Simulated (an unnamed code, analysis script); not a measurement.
# CaMn2P2: energy against the total moment

Aim: the energy of CaMn2P2 as its total moment is fixed at a series of values, and its answer to a field.

Calculated with the unnamed code; PBEsol, PAW set soft_1 (files made for PBE).

Most raw output is cut from this account.

## Step 1: The starting structure

Symmetry: P-3m1, No. 164, trigonal system. The conventional cell has a = 3.795 Å, b = 3.795 Å, c = 6.782 Å, α = 90.00°, β = 90.00°, γ = 120.00°. Ca has 6 P at 2.91 Å nearest. Nearest to Mn lie 4 P at 2.27 to 2.30 Å. Nearest to P lie 4 Mn at 2.27 to 2.30 Å and 3 Ca at 2.91 Å. Farther neighbours are not listed.

The cell comes from the Materials Project, a database of computed structures, and the real compound, where it exists, may take another one.

The cell of this run holds 5 atoms, 2 of them with a starting moment; values «a cell» refer to the cell of the run in question.

## Step 2: Starting state

The work starts on two spin channels, which tell the size of the moments.

File input.yaml:

```yaml
crystal:
  lattice:
    - [3.7945547274, 0.0, 0.0]
    - [-1.8972773637, 3.28618079, 0.0]
    - [0.0, 0.0, 6.781744]
  atoms:
    - { symbol: Ca, position: [0.0, 0.0, 0.0] }
    - { symbol: Mn, position: [0.33333333, 0.66666667, 0.61665], spin: 3.5 }
    - { symbol: Mn, position: [0.66666667, 0.33333333, 0.38335], spin: 3.5 }
    - { symbol: P, position: [0.66666667, 0.33333333, 0.718005] }
    - { symbol: P, position: [0.33333333, 0.66666667, 0.281995] }
magnetization:
  spin_polarized: true
kpoints:
  mp_grid: { grid: [10, 10, 6] }
hamiltonian:
  xc: pbesol
  pseudopotentials: { kind: paw, paw: { folder: soft_1 }, xc_functional: pbe }
scf:
  occupations: { method: fermi_dirac, width: 0.05 }
  max_iter: 120
  convergence: { dr2_threshold: 1.0e-08 }
  lower_state_search: "off"
output:
  write_density: true
  write_potential: true
  elf: true
  volumetric_format: npy
```

On the command line:

```sh
dft run input.yaml --threads 1 --pin off --max-ram 2560MiB --backend cpu --events-out ev --progress --plain --runs-dir out
```

The job ended after 86 s (1 thread of Intel Xeon at 2.50GHz (Skylake/Cascade Lake), shared host; peak memory 0.55 GiB).

Spin moment in the atom's sphere by atom:

```csv
atom,spin moment in the atom's sphere (μB)
Ca1,0.00
Mn2,1.81
Mn3,1.81
P4,-0.07
P5,-0.07
```

Tables count atoms from 1; parts of the log count from 0.

The run ends ferromagnetic, with a net moment of 3.77 μB a cell. Only this order was typed.

Spin density in the ac plane at fractional y = 0.333, with atoms of Mn and P within 0.2 Å of it.

Ten even steps from '0' (0.0 e/Å³) to '9' (3.5 e/Å³), each cell a mean:
```
00000000000000
00000000000000
00000000000000
00000000000000
00000000000000
00000000000000
00000000000000
00000000000000
00000000000000
00000000000000
00000000000000
00000000000000
00000000121000
00000001365100
00000001598300
00000001354100
00000000111000
00000000000000
00000000000000
00000000000000
00000000000000
00000000000000
00000000000000
00000000000000
```
Columns run along a (3.8 Å), rows up along c (6.8 Å). Atoms in or near the plane, at fractional coordinates: Mn at (0.67, 0.38), P at (0.67, 0.72).

Valence density in the ac plane at fractional y = 0.333, with atoms of Mn and P within 0.2 Å of it. It is the smooth field of the valence electrons, not physical close to the nuclei.

Values in e/Å³, 24 rows by 14 columns, each cell a mean:
```
 0  0  0  0  0  0  0  0  0  0  0  0  0  0
 0  0  0  0  0  0  0  0  0  0  0  0  0  0
 0  0  0  0  0  0  0  0  0  0  0  0  0  0
 0  0  0  0  0  0  0  0  1  1  1  0  0  0
 0  0  0  0  0  0  0  1  1  1  1  1  1  0
 0  0  0  0  0  0  1  1  0  0  0  1  1  0
 0  0  0  0  0  0  1  1  0  0  0  1  1  0
 0  0  0  0  0  0  1  1  1  0  0  1  1  0
 0  0  0  0  0  0  0  1  1  1  1  1  1  0
 0  0  0  0  0  0  0  0  1  1  1  1  0  0
 0  0  0  0  0  0  0  0  1  1  1  0  0  0
 0  0  0  0  0  0  0  0  1  1  1  1  0  0
 0  0  0  0  0  0  0  1  4  6  5  2  1  0
 0  0  0  0  0  0  1  3 10 17 14  5  1  0
 0  0  0  0  0  0  1  4 15 25 20  7  2  0
 0  0  0  0  0  0  1  3  9 16 13  5  1  0
 0  0  0  0  0  0  0  1  3  5  4  2  1  0
 0  0  0  0  0  0  0  0  1  1  1  0  0  0
 0  0  0  0  0  0  0  0  0  0  0  0  0  0
 0  0  0  0  0  0  0  0  0  0  0  0  0  0
 0  0  0  0  0  0  0  0  0  0  0  0  0  0
 0  0  0  0  0  0  0  0  0  0  0  0  0  0
 0  0  0  0  0  0  0  0  0  0  0  0  0  0
 0  0  0  0  0  0  0  0  0  0  0  0  0  0
```
Columns run along a (3.8 Å), rows up along c (6.8 Å). Atoms in or near the plane, at fractional coordinates: Mn at (0.67, 0.38), P at (0.67, 0.72).

ELF in the ac plane at fractional y = 0.333, with atoms of Mn and P within 0.2 Å of it. It is the smooth field of the valence electrons, not physical close to the nuclei.

Values, 24 rows by 14 columns, each cell a mean:
```
0.06 0.12 0.17 0.13 0.07 0.05 0.10 0.21 0.34 0.39 0.37 0.26 0.14 0.07
0.07 0.08 0.09 0.08 0.06 0.10 0.25 0.46 0.60 0.64 0.63 0.52 0.33 0.16
0.17 0.10 0.07 0.08 0.13 0.29 0.55 0.71 0.79 0.80 0.80 0.75 0.62 0.40
0.38 0.22 0.15 0.18 0.31 0.55 0.75 0.82 0.83 0.82 0.82 0.82 0.78 0.65
0.54 0.34 0.24 0.29 0.46 0.68 0.81 0.81 0.67 0.52 0.59 0.77 0.82 0.75
0.58 0.36 0.25 0.30 0.49 0.71 0.80 0.67 0.24 0.04 0.10 0.52 0.79 0.78
0.52 0.30 0.21 0.25 0.43 0.67 0.77 0.57 0.11 0.01 0.01 0.38 0.75 0.76
0.40 0.21 0.15 0.18 0.32 0.57 0.74 0.65 0.28 0.09 0.15 0.53 0.74 0.69
0.30 0.15 0.12 0.14 0.24 0.47 0.69 0.74 0.63 0.52 0.57 0.72 0.73 0.60
0.24 0.13 0.11 0.12 0.20 0.38 0.58 0.68 0.71 0.70 0.71 0.70 0.63 0.49
0.25 0.15 0.12 0.14 0.21 0.33 0.42 0.43 0.42 0.41 0.41 0.43 0.43 0.38
0.28 0.21 0.17 0.19 0.25 0.30 0.26 0.22 0.22 0.24 0.23 0.21 0.24 0.29
0.29 0.31 0.30 0.30 0.30 0.23 0.18 0.26 0.39 0.46 0.44 0.31 0.19 0.19
0.29 0.39 0.42 0.41 0.34 0.21 0.20 0.37 0.59 0.69 0.65 0.46 0.25 0.17
0.35 0.49 0.54 0.51 0.42 0.24 0.22 0.42 0.66 0.77 0.73 0.52 0.28 0.18
0.46 0.58 0.61 0.60 0.52 0.32 0.22 0.36 0.58 0.68 0.64 0.45 0.25 0.23
0.57 0.65 0.66 0.65 0.61 0.43 0.24 0.25 0.38 0.45 0.42 0.29 0.22 0.32
0.64 0.68 0.68 0.68 0.66 0.54 0.33 0.20 0.17 0.18 0.17 0.17 0.25 0.45
0.63 0.66 0.65 0.66 0.64 0.57 0.42 0.26 0.16 0.13 0.14 0.21 0.35 0.51
0.48 0.47 0.47 0.47 0.49 0.48 0.42 0.34 0.26 0.23 0.24 0.30 0.38 0.45
0.25 0.22 0.21 0.21 0.24 0.28 0.31 0.32 0.30 0.29 0.29 0.30 0.31 0.29
0.10 0.09 0.09 0.09 0.09 0.11 0.15 0.20 0.24 0.25 0.25 0.22 0.17 0.13
0.06 0.10 0.13 0.11 0.07 0.05 0.07 0.11 0.16 0.18 0.17 0.13 0.08 0.06
0.07 0.15 0.20 0.16 0.08 0.04 0.05 0.10 0.16 0.19 0.18 0.12 0.07 0.04
```
Columns run along a (3.8 Å), rows up along c (6.8 Å). Atoms in or near the plane, at fractional coordinates: Mn at (0.67, 0.38), P at (0.67, 0.72).

## Step 3: Mesh refined

Levels at the Fermi energy are partly filled, so moments and energy differences can hang on the k-mesh, and the state is solved again on a denser one.

input.yaml, the sections that differ from step 2:

```yaml
crystal:
  lattice:
    - [3.7945547274, 0.0, 0.0]
    - [-1.8972773637, 3.28618079, 0.0]
    - [0.0, 0.0, 6.781744]
  atoms:
    - { symbol: Ca, position: [0.0, 0.0, 0.0] }
    - { symbol: Mn, position: [0.33333333, 0.66666667, 0.61665], spin: 1.81 }
    - { symbol: Mn, position: [0.66666667, 0.33333333, 0.38335], spin: 1.81 }
    - { symbol: P, position: [0.66666667, 0.33333333, 0.718005] }
    - { symbol: P, position: [0.33333333, 0.66666667, 0.281995] }
kpoints:
  mp_grid: { grid: [12, 12, 6] }
basis:
  ecutwfc: 420.0
checkpoint:
  read: start
  write: ck
  compress: false
  write_wavefunctions: false
  write_every: 100000
# magnetization, hamiltonian, scf: as in step 2
# output: removed
```

On the command line:

```sh
dft run input.yaml --threads 2 --pin off --max-ram 5120MiB --backend cpu --events-out ev --progress --plain --runs-dir out
```

Wall time 54 s (2 threads); peak memory 0.62 GiB.

Spin moment in the atom's sphere by atom:

```csv
atom,spin moment in the atom's sphere (μB)
Ca1,-0.01
Mn2,1.80
Mn3,1.80
P4,-0.07
P5,-0.07
```

The run ends ferromagnetic, with a net moment of 3.75 μB a cell, against 3.77 μB on the first mesh.

## Step 4: Without spin

The state without spin is the zero of E(M).

input.yaml, the sections that differ from step 3:

```yaml
crystal:
  lattice:
    - [3.7945547274, 0.0, 0.0]
    - [-1.8972773637, 3.28618079, 0.0]
    - [0.0, 0.0, 6.781744]
  atoms:
    - { symbol: Ca, position: [0.0, 0.0, 0.0] }
    - { symbol: Mn, position: [0.33333333, 0.66666667, 0.61665] }
    - { symbol: Mn, position: [0.66666667, 0.33333333, 0.38335] }
    - { symbol: P, position: [0.66666667, 0.33333333, 0.718005] }
    - { symbol: P, position: [0.33333333, 0.66666667, 0.281995] }
scf:
  occupations: { method: fermi_dirac, width: 0.05 }
  max_iter: 120
  convergence: { dr2_threshold: 1.0e-08 }
# kpoints, hamiltonian, basis: as in step 3
# magnetization: removed
# checkpoint: removed
```

On the command line:

```sh
dft run input.yaml --threads 1 --pin off --max-ram 2560MiB --backend cpu --events-out ev --progress --plain --runs-dir out
```

It took 44 s on 1 thread; peak memory 0.47 GiB.

The free collinear run lies 345 meV below it.

## Step 5: Without spin, levels printed

input.yaml, as its differences from that of step 4:

```diff
@@ -22 +22,3 @@
   ecutwfc: 420.0
+output:
+  eigenvalues: true
```

It took 41 s on 1 thread; peak memory 0.47 GiB.

## Step 6: Total moment fixed at 0.541 μB

Two Fermi levels, one a spin, hold the total moment exactly, which reaches states that a free run would leave.

File input.yaml:

```yaml
crystal:
  lattice:
    - [3.7945547274, 0.0, 0.0]
    - [-1.8972773637, 3.28618079, 0.0]
    - [0.0, 0.0, 6.781744]
  atoms:
    - { symbol: Ca, position: [0.0, 0.0, 0.0] }
    - { symbol: Mn, position: [0.33333333, 0.66666667, 0.61665], spin: 0.2705 }
    - { symbol: Mn, position: [0.66666667, 0.33333333, 0.38335], spin: 0.2705 }
    - { symbol: P, position: [0.66666667, 0.33333333, 0.718005] }
    - { symbol: P, position: [0.33333333, 0.66666667, 0.281995] }
magnetization:
  spin_polarized: true
  initial_magnetization: 0.541
  spin_locking: { lock_magnetization: hard }
kpoints:
  mp_grid: { grid: [12, 12, 6] }
hamiltonian:
  xc: pbesol
  pseudopotentials: { kind: paw, paw: { folder: soft_1 }, xc_functional: pbe }
scf:
  occupations: { method: fermi_dirac, width: 0.05 }
  max_iter: 120
  convergence: { dr2_threshold: 1.0e-08 }
  lower_state_search: "off"
basis:
  ecutwfc: 420.0
```

Wall time 1.9 min (1 thread); peak memory 0.59 GiB.

The energy is -15.6 meV from the state without spin, and the largest site carries 0.292 μB.

## Step 7: Total moment fixed at 1.083 μB

input.yaml, the sections that differ from step 6:

```yaml
crystal:
  lattice:
    - [3.7945547274, 0.0, 0.0]
    - [-1.8972773637, 3.28618079, 0.0]
    - [0.0, 0.0, 6.781744]
  atoms:
    - { symbol: Ca, position: [0.0, 0.0, 0.0] }
    - { symbol: Mn, position: [0.33333333, 0.66666667, 0.61665], spin: 0.5415 }
    - { symbol: Mn, position: [0.66666667, 0.33333333, 0.38335], spin: 0.5415 }
    - { symbol: P, position: [0.66666667, 0.33333333, 0.718005] }
    - { symbol: P, position: [0.33333333, 0.66666667, 0.281995] }
magnetization:
  spin_polarized: true
  initial_magnetization: 1.083
  spin_locking: { lock_magnetization: hard }
# kpoints, hamiltonian, scf, basis: as in step 6
```

The job ended after 95 s (1 thread; peak memory 0.6 GiB).

The energy is -58.1 meV from the state without spin, and the largest site carries 0.578 μB.

## Step 8: Total moment fixed at 2.706 μB

input.yaml, the sections that differ from step 7:

```yaml
crystal:
  lattice:
    - [3.7945547274, 0.0, 0.0]
    - [-1.8972773637, 3.28618079, 0.0]
    - [0.0, 0.0, 6.781744]
  atoms:
    - { symbol: Ca, position: [0.0, 0.0, 0.0] }
    - { symbol: Mn, position: [0.33333333, 0.66666667, 0.61665], spin: 1.353 }
    - { symbol: Mn, position: [0.66666667, 0.33333333, 0.38335], spin: 1.353 }
    - { symbol: P, position: [0.66666667, 0.33333333, 0.718005] }
    - { symbol: P, position: [0.33333333, 0.66666667, 0.281995] }
magnetization:
  spin_polarized: true
  initial_magnetization: 2.706
  spin_locking: { lock_magnetization: hard }
# kpoints, hamiltonian, scf, basis: as in step 7
```

Elapsed: 94 s, on 1 thread; peak memory 0.6 GiB.

The energy is -268 meV from the state without spin, and the largest site carries 1.37 μB.

## Step 9: Total moment fixed at 4.872 μB

input.yaml, the sections that differ from step 8:

```yaml
crystal:
  lattice:
    - [3.7945547274, 0.0, 0.0]
    - [-1.8972773637, 3.28618079, 0.0]
    - [0.0, 0.0, 6.781744]
  atoms:
    - { symbol: Ca, position: [0.0, 0.0, 0.0] }
    - { symbol: Mn, position: [0.33333333, 0.66666667, 0.61665], spin: 2.436 }
    - { symbol: Mn, position: [0.66666667, 0.33333333, 0.38335], spin: 2.436 }
    - { symbol: P, position: [0.66666667, 0.33333333, 0.718005] }
    - { symbol: P, position: [0.33333333, 0.66666667, 0.281995] }
magnetization:
  spin_polarized: true
  initial_magnetization: 4.872
  spin_locking: { lock_magnetization: hard }
# kpoints, hamiltonian, scf, basis: as in step 8
```

The job ended after 1.7 min (1 thread; peak memory 0.61 GiB).

The energy is -235 meV from the state without spin, and the largest site carries 2.19 μB.

The other 5 runs of this kind were made alike; their results stand in the table below.

## Step 10: No field, tight threshold

A field gives a second route to the same curve. A thousand tesla shift each spin by 58 meV, and the threshold is tightened so that small induced moments are resolved.

input.yaml, the sections that differ from step 9:

```yaml
crystal:
  lattice:
    - [3.7945547274, 0.0, 0.0]
    - [-1.8972773637, 3.28618079, 0.0]
    - [0.0, 0.0, 6.781744]
  atoms:
    - { symbol: Ca, position: [0.0, 0.0, 0.0] }
    - { symbol: Mn, position: [0.33333333, 0.66666667, 0.61665], spin: 1.8 }
    - { symbol: Mn, position: [0.66666667, 0.33333333, 0.38335], spin: 1.8 }
    - { symbol: P, position: [0.66666667, 0.33333333, 0.718005] }
    - { symbol: P, position: [0.33333333, 0.66666667, 0.281995] }
magnetization:
  spin_polarized: true
scf:
  occupations: { method: fermi_dirac, width: 0.05 }
  max_iter: 120
  convergence: { dr2_threshold: 1.0e-10 }
  lower_state_search: "off"
# kpoints, hamiltonian, basis: as in step 9
```

It took 2 min on 1 thread; peak memory 0.61 GiB.

The net moment is 3.75 μB a cell.

## Step 11: Field of 1500 T

input.yaml, as its differences from that of step 10:

```diff
@@ -13,2 +13,3 @@
   spin_polarized: true
+  magnetic_field: 1500.0
 kpoints:
```

It took 1.7 min on 1 thread; peak memory 0.61 GiB.

The net moment is 4.26 μB a cell.

2 more runs differ from these in the same keys alone and are tabled below.

## Step 12: A run with settings changed

A test of how the program answers to a changed input.

File input.yaml:

```yaml
crystal:
  lattice:
    - [3.7945547274, 0.0, 0.0]
    - [-1.8972773637, 3.28618079, 0.0]
    - [0.0, 0.0, 6.781744]
  atoms:
    - { symbol: Ca, position: [0.0, 0.0, 0.0] }
    - { symbol: Mn, position: [0.33333333, 0.66666667, 0.61665], spin: 1.353 }
    - { symbol: Mn, position: [0.66666667, 0.33333333, 0.38335], spin: 1.353 }
    - { symbol: P, position: [0.66666667, 0.33333333, 0.718005] }
    - { symbol: P, position: [0.33333333, 0.66666667, 0.281995] }
magnetization:
  spin_polarized: true
  initial_magnetization: 2.706
  spin_locking: { lock_magnetization: hard }
  magnetic_field: [0, 0, 300]
kpoints:
  mp_grid: { grid: [12, 12, 6] }
hamiltonian:
  xc: pbesol
  pseudopotentials: { kind: paw, paw: { folder: soft_1 }, xc_functional: pbe }
scf:
  occupations: { method: fermi_dirac, width: 0.05 }
  max_iter: 50
  convergence: { dr2_threshold: 1.0e-08 }
  lower_state_search: "off"
basis:
  ecutwfc: 420.0
```

On the command line:

```sh
dft run input.yaml --threads 2 --pin off --max-ram 5120MiB --backend cpu --events-out ev --progress --plain --runs-dir out
```

Elapsed: 0.19 s, on 2 threads; peak memory 0.038 GiB.

The run ended with an error.

The program's message: “Error: inconsistent input (magnetization.magnetic_field, magnetization.spin_polarized): is a list, and a spin_polarized run has one axis for its moments and the field — type the one component along it …”

The change that led to it: magnetization = {"magnetic_field": [0, 0, 300]}.

## Step 13: The curves

Energy less the state without spin against total moment:

```csv
total moment (μB/cell),energy less the state without spin (meV/cell)
0.00,0
0.54,-15.6
1.08,-58.1
1.62,-119
2.17,-192
2.71,-268
3.25,-325
3.79,-345
4.33,-317
4.87,-235
```

The field that holds a moment is half the difference of the two Fermi levels over μB.

Field that holds the moment against total moment:

```csv
total moment (μB/cell),field that holds the moment (T)
0.54,-966
1.08,-1698
1.62,-2173
2.17,-2450
2.71,-2239
3.25,-1309
3.79,121
4.33,1707
4.87,3548
```

Site moments:

```csv
total (μB),Ca no. 1 (μB),Mn no. 2 (μB),Mn no. 3 (μB),P no. 4 (μB),P no. 5 (μB)
0.541,-0.0114,0.2915,0.2915,-0.0173,-0.0173
1.083,-0.0208,0.5779,0.5779,-0.0338,-0.0338
1.624,-0.0264,0.8553,0.8553,-0.0489,-0.0489
2.165,-0.0272,1.12,1.12,-0.0611,-0.0611
2.706,-0.0235,1.37,1.37,-0.0696,-0.0696
3.248,-0.0171,1.607,1.607,-0.074,-0.074
3.789,-0.0037,1.82,1.82,-0.0741,-0.0741
4.33,0.0148,2.012,2.012,-0.0699,-0.0699
4.872,0.0341,2.192,2.192,-0.0616,-0.0616
```

Total moment against field:

```csv
field (T),total moment (μB/cell)
0,3.75
300,3.85
600,3.96
1500,4.27
```

A Landau fit E = a2 M² + a4 M⁴ + a6 M⁶ (meV, μB) and the Stoner form E ≈ M² (1/2N − I/4), with the slope taken at the first fixed moment:

Read from the output:

```yaml
density_of_states_at_the_fermi_level_no_spin: 7.750 states/eV/cell, both spins, broadened by the smearing
landau_coefficients_a2_a4_a6: -51.23, 2.136, -0.01657 meV/μB², meV/μB^4, meV/μB^6
r_m_s_miss_of_the_landau_fit: 1.497 meV
stoner_parameter_i: 0.4648 eV, of the cell
i_n_2: 1.801 I N / 2 from the slope at the first moment; over 1: unstable to a moment
```

## Step 14: Results

```yaml
state_of_the_free_run: ferromagnetic
net_moment_of_the_free_run: 3.75 μB
energy_of_the_free_run_from_the_state_without_spin: -345 meV a cell
lowest_of_the_fixed_moments_tried: M = 3.789 μB, -345 meV
dm_db_between_0_and_300_t: 0.347 μB a cell per 1000 T
```

At this level the system is magnetic: the free run keeps 1.80 μB on the largest site. No other order was typed. Among the fixed moments, E(M) falls 345 meV below the state without spin and is lowest near 3.789 μB on this grid. I·N/2 = 1.8 is over 1, so the state without spin is unstable to a uniform moment. The field acts on spins alone. The 13 fixed-moment and field runs took 22 min of wall time, added up. Energies are free energies at a smearing of 0.05 eV, and with partly filled levels differences shift, at times strongly, as the smearing goes to zero. In doubt: the program's search for lower states was switched off, so a lower magnetic state than those reached may exist.

[Logs and program files are shortened in this print: banners, set-up blocks, solver, clock and traceback lines can be left out without a mark of their own.]

[Logs are printed without paths, hosts, clocks, repeated set-up lines and the standing remarks that a program may print on its own settings, such as how far it seeks lower states.]

[Hosts, paths, dates, database ids (printed as entryN), source tags and the programs' standing remarks are cut or masked in the printed files.]
